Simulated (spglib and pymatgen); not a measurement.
# Yb₂AlB₆ in Pbam

Space group Pbam (No. 55); a = 9.346 Å, b = 11.525 Å, c = 3.580 Å, α = β = γ = 90.00°

```csv
atom,site,symmetry,x,y,z
Yb,4g,..m,0.4513,0.1145,0.0000
Yb,4g,..m,0.3346,0.4085,0.0000
Al,4g,..m,0.1431,0.1792,0.0000
B,4h,..m,0.1372,0.4622,0.5000
B,4h,..m,0.4853,0.2826,0.5000
B,4h,..m,0.1409,0.3147,0.5000
B,4h,..m,0.0513,0.0664,0.5000
B,4h,..m,0.2472,0.0765,0.5000
B,4h,..m,0.3012,0.2307,0.5000
```

Do the factor-group analysis of the Γ-point phonons.

Point group mmm, 36 atoms in the primitive cell, 108 modes. Γ = 18Ag + 18B1g + 9B2g + 9B3g + 9Au + 9B1u + 18B2u + 18B3u. Acoustic: B1u + B2u + B3u. IR active: 8B1u + 17B2u + 17B3u. Raman active: 18Ag + 18B1g + 9B2g + 9B3g. Silent: 9Au. (Labels as in phonopy's character tables, standard setting.)

Structure: Materials Project mp-21102, relaxed with DFT. Worked out with spglib and pymatgen to 0.01 Å.
